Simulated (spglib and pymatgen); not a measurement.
Space group P2₁/c (No. 14); a = 5.430 Å, b = 5.610 Å, c = 9.393 Å, α = γ = 90.00°, β = 124.69°

```json
[
 {"atom": "Ca", "site": "4e", "symmetry": "1", "x": "0.7335", "y": "0.0573", "z": "0.2457"},
 {"atom": "Mn", "site": "2d", "symmetry": "-1", "x": "0.5000", "y": "0.0000", "z": "0.5000"},
 {"atom": "Re", "site": "2a", "symmetry": "-1", "x": "0.0000", "y": "0.0000", "z": "0.0000"},
 {"atom": "O", "site": "4e", "symmetry": "1", "x": "0.2293", "y": "0.2821", "z": "0.0502"},
 {"atom": "O", "site": "4e", "symmetry": "1", "x": "0.3416", "y": "0.8067", "z": "0.0470"},
 {"atom": "O", "site": "4e", "symmetry": "1", "x": "0.1511", "y": "0.9690", "z": "0.2447"}
]
```

Task: Decompose the zone-centre vibrations into irreducible representations and say which are IR or Raman active.

Result: Point group 2/m, 20 atoms in the primitive cell, 60 modes. Γ = 12Ag + 12Bg + 18Au + 18Bu. Acoustic: Au + 2Bu. IR active: 17Au + 16Bu. Raman active: 12Ag + 12Bg. Silent: none. (Labels as in phonopy's character tables, standard setting.)

Coordinates from mp-1106155 of the Materials Project (computed, not measured). By spglib and pymatgen, symprec 0.01 Å.
